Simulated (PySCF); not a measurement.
Sn(H)2(Cl)(OEt) (C₂H₇ClOSn), SMILES CC[O][SnH2][Cl].

Coordinates come from a B3LYP-D3(BJ)/def2-SVP optimisation. The def2 effective core potentials stand for the cores of Sn; spin–orbit coupling is left out. Other conformers were not sampled.

Two levels are set side by side: PBE/def2-TZVP (PySCF) and r2SCAN/def2-TZVP (PySCF). Same geometry, gas phase. Differences are taken from unrounded values.

| quantity | r2SCAN | PBE | PBE minus r2SCAN |
|---|---|---|---|
| orbital gap (eV) | 4.87 | 4.29 | -0.58 |
| highest occupied level (eV) | -6.62 | -6.30 | 0.32 |
| lowest empty level (eV) | -1.75 | -2.01 | -0.26 |
| dipole moment (D) | 2.03 | 1.94 | -0.09 |
| mean polarisability (bohr³) | 81.0 | 83.6 | 2.6 |

Rough cost on one machine, each run with all the roots and properties that it gave: r2SCAN against PBE about 3 times.
